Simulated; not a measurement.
The structure below was handed to an optimiser as a first guess. [Si(Me)4]+, multiplicity 4.

```xyz
17

C     -0.4172    -1.2421    -1.4253
Si    -0.0123     0.0251    -0.0091
C     -0.0123     1.7536    -0.6647
C     -1.3320    -0.1673     1.3512
C      1.7419    -0.4289     0.7190
H     -1.3805    -1.0093    -1.8149
H     -0.4147    -2.2402    -1.0387
H      0.3238    -1.1431    -2.2226
H      0.2329     2.5105     0.1414
H     -0.9350     2.0556    -1.0952
H      0.7793     1.9036    -1.4669
H     -2.3458     0.0942     0.9922
H     -1.3282    -1.1382     1.7730
H     -1.1274     0.5330     2.1865
H      1.7514    -1.4117     1.1066
H      2.4825    -0.3279    -0.0599
H      1.9934     0.2331     1.5274
```
Charge +1, spin multiplicity 4.

**Question.** What does the optimisation end at, by PBE0/def2-TZVP, unrestricted?

**Answer.** After 65 energy evaluations the energy has fallen by 120.3 kcal/mol and it ends as a complex of C2H6Si + CH3 + CH3 (closest contact Si2···C4 2.5 Å, total charge +1). Against the intended bonding: No longer counted as bonds: Si2–C4 (1.91 → 2.54 Å), Si2–C5 (1.95 → 2.55 Å). The end point (Cs): very flat minimum (lowest mode 5 cm⁻¹; its symmetry is not resolved).

Final geometry:
```xyz
17

C     -0.2884    -1.4588    -0.8067
Si     0.1000    -0.1423     0.4565
C      0.1054     1.6754     0.0240
C     -2.3626     0.0340     1.0539
C      2.5751    -0.2794    -0.1456
H     -0.4994    -0.9793    -1.7675
H     -1.1559    -2.0456    -0.4980
H      0.5544    -2.1432    -0.9227
H      0.3164     2.2961     0.8957
H     -0.8695     1.9497    -0.3886
H      0.8627     1.8619    -0.7425
H     -2.8841     0.1140     0.1074
H     -2.3416    -0.9303     1.5512
H     -2.2500     0.9272     1.6582
H      2.6667    -1.2565     0.3172
H      2.6149    -0.2156    -1.2266
H      2.8558     0.5928     0.4341
```

At this level the state lies 92.7 kcal/mol above the end found at multiplicity 2. At the end point <S²> = 3.76. Which piece holds the charge and spin is not read from the run. Distances between the pieces and their soft modes are only loosely converged. Bonds are judged by distance (1.2 times the sum of covalent radii, 1.32 for bridging hydrogen, 1.5 where pieces are held stiffly; atoms across a flat four-ring of two O, N, S or halogen bridges, and doubly bridged s-block atoms, are not joined).
